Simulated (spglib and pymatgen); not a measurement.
An unreduced description of a crystal follows.

```
AlCrFeO4
1.0
    2.93616     3.02228     4.16674
   -2.93616    -3.02228     4.16674
    2.93616    -3.02228     4.16674
Al Cr Fe O
2 2 2 8
Direct
  0.36878   0.43477   0.48603
  0.36878   0.93477   0.98603
  0.86878   0.93477   0.98603
  0.36878   0.93477   0.48603
  0.75191   0.56790   0.73603
  0.98565   0.30164   0.23603
  0.57505   0.17770   0.52269
  0.16251   0.69184   0.44937
  0.58919   0.69184   0.02269
  0.59829   0.14193   0.00838
  0.14837   0.17770   0.94937
  0.13927   0.72761   0.96368
  0.13927   0.18291   0.50838
  0.59829   0.68663   0.46368
```

Task: Reduce this cell to its standard setting and name the space group.

Result: Orthorhombic, point group mmm, Pearson symbol oI28; the primitive cell holds 14 atoms. Sites, in one of the equivalent choices of origin:

Space group Imma (No. 74); a = 5.872 Å, b = 6.045 Å, c = 8.333 Å, α = β = γ = 90.00°

```json
[
 {"atom": "Al", "site": "4d", "symmetry": ".2/m.", "x": "0.2500", "y": "0.2500", "z": "0.7500"},
 {"atom": "Cr", "site": "4a", "symmetry": "2/m..", "x": "0.0000", "y": "0.0000", "z": "0.0000"},
 {"atom": "Fe", "site": "4e", "symmetry": "mm2", "x": "0.0000", "y": "0.2500", "z": "0.3669"},
 {"atom": "O", "site": "8i", "symmetry": ".m.", "x": "0.2277", "y": "0.7500", "z": "0.0205"},
 {"atom": "O", "site": "8h", "symmetry": "m..", "x": "0.0000", "y": "0.5367", "z": "0.2429"}
]
```

The structure is the DFT-relaxed one (GGA, GGA+U or r2SCAN) of Materials Project entry mp-1229097. Worked out with spglib and pymatgen to 0.01 Å.
